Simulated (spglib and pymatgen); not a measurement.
Space group Fm-3m (No. 225); a = b = c = 9.621 Å, α = β = γ = 90.00°

```tsv
atom	site	symmetry	x	y	z
K	4b	m-3m	0.5000	0.5000	0.5000
Cs	8c	-43m	0.2500	0.2500	0.2500
Y	4a	m-3m	0.0000	0.0000	0.0000
F	24e	4m.m	0.0000	0.0000	0.2282
```

Q: Decompose the zone-centre vibrations into irreducible representations and say which are IR or Raman active.

A: Point group m-3m, 10 atoms in the primitive cell, 30 modes. Γ = A1g + Eg + T1g + 2T2g + 5T1u + T2u. Acoustic: T1u. IR active: 4T1u. Raman active: A1g + Eg + 2T2g. Silent: T1g + T2u. (Labels as in phonopy's character tables, standard setting.)

Q: Which tensor components does the point group allow?

A: 
| Quantity | Result |
|---|---|
| Point group | m-3m |
| Centre of inversion | yes |
| Chiral (Sohncke) group | no |
| Spontaneous polarisation | forbidden |
| Dielectric tensor | 1 independent; non-zero ε11, ε22, ε33 |
| Piezoelectric tensor | all zero |
| Elastic tensor | 3 independent; non-zero C11, C12, C13, C22, C23, C33, C44, C55, C66 |

(Cartesian frame: a along x, b in the xy plane; Voigt indices.)

The structure is the DFT-relaxed one (GGA, GGA+U or r2SCAN) of Materials Project entry mp-6059. (spglib and pymatgen; tolerance 0.01 Å.)
